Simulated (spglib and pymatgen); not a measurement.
```
PrFeSb3
1.0
   12.88802     0.00000     0.00000
    0.00000     6.18338     0.00000
    0.00000     0.00000    12.18689
Pr Fe Sb
8 8 24
Direct
  0.70280   0.25000   0.50000
  0.29720   0.75000   0.50000
  0.29720   0.75000   0.00000
  0.70280   0.25000   0.00000
  0.30340   0.22350   0.25000
  0.69660   0.77650   0.75000
  0.30340   0.27650   0.75000
  0.69660   0.72350   0.25000
  0.09890   0.46310   0.36190
  0.90110   0.53690   0.63810
  0.90110   0.53690   0.86190
  0.09890   0.46310   0.13810
  0.09890   0.03690   0.63810
  0.90110   0.96310   0.36190
  0.90110   0.96310   0.13810
  0.09890   0.03690   0.86190
  0.97220   0.25000   0.50000
  0.02780   0.75000   0.50000
  0.02780   0.75000   0.00000
  0.97220   0.25000   0.00000
  0.78760   0.23250   0.25000
  0.21240   0.76750   0.75000
  0.78760   0.26750   0.75000
  0.21240   0.73250   0.25000
  0.50270   0.98690   0.37610
  0.49730   0.01310   0.62390
  0.49730   0.01310   0.87610
  0.50270   0.98690   0.12390
  0.50270   0.51310   0.62390
  0.49730   0.48690   0.37610
  0.49730   0.48690   0.12390
  0.50270   0.51310   0.87610
  0.21530   0.25000   0.50000
  0.78470   0.75000   0.50000
  0.78470   0.75000   0.00000
  0.21530   0.25000   0.00000
  0.94350   0.61340   0.25000
  0.05650   0.38660   0.75000
  0.94350   0.88660   0.75000
  0.05650   0.11340   0.25000
```

Q: Find the space group, the conventional cell and the occupied Wyckoff positions.

A: Orthorhombic, point group mmm, Pearson symbol oP40; the primitive cell holds 40 atoms. Sites, in one of the equivalent choices of origin:

Space group Pbcm (No. 57); a = 12.8880 Å, b = 6.1834 Å, c = 12.1869 Å, α = 90.00°, β = 90.00°, γ = 90.00°

| atom | site | symmetry | x | y | z |
|---|---|---|---|---|---|
| Pr | 4c | 2.. | 0.7028 | 0.2500 | 0.0000 |
| Pr | 4d | ..m | 0.3034 | 0.2235 | 0.2500 |
| Fe | 8e | 1 | 0.0989 | 0.4631 | 0.1381 |
| Sb | 4c | 2.. | 0.0278 | 0.7500 | 0.0000 |
| Sb | 4d | ..m | 0.2124 | 0.7325 | 0.2500 |
| Sb | 8e | 1 | 0.4973 | 0.4869 | 0.1239 |
| Sb | 4c | 2.. | 0.2153 | 0.2500 | 0.0000 |
| Sb | 4d | ..m | 0.0565 | 0.1134 | 0.2500 |

Coordinates from mp-1200999 of the Materials Project (computed, not measured). (spglib and pymatgen; tolerance 0.01 Å.)
